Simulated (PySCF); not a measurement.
Input for PySCF: R-MP2/6-31G* on CH3Br (SMILES CBr) with ghost functions.

```python
from pyscf import gto, scf, dft, mp
from pyscf.data.elements import chemcore

mol = gto.M(
    atom='''
    C    -0.91917140    1.03794610    3.47662435
    Br   -0.75886046   -0.90276770    3.26577355
    H    -0.75404785    1.48079990    2.50045832
    H    -0.16466306    1.35249315    4.18897262
    H    -1.91822139    1.24513920    3.84356078
    ghost-As   -0.16200513    0.17629576   -0.31535778
    ghost-H   -1.20082346   -0.91808891   -0.51505773
    ghost-H    0.96449427   -0.83068732   -0.13223707
    ghost-H    0.09795560    0.29750990   -1.81486621
    ''',
    basis='6-31g*',
    cart=True,
    charge=0, spin=0, verbose=3, max_memory=1800)
mf = scf.RHF(mol)
mf.conv_tol = 1e-8
mf.max_cycle = 100
mf.kernel()
if not mf.converged:
    mf = mf.newton().run(mf.mo_coeff, mf.mo_occ)
pt = mp.MP2(mf, frozen=chemcore(mol)).run()
```

The log:

```
converged SCF energy = -2611.71787408585
E(RMP2) = -2612.11288662618  E_corr = -0.39501254032599
E(SCS-RMP2) = -2612.09267776128  E_corr = -0.374803675432777
```

The run converged.

Cost: roughly 6 core-seconds.
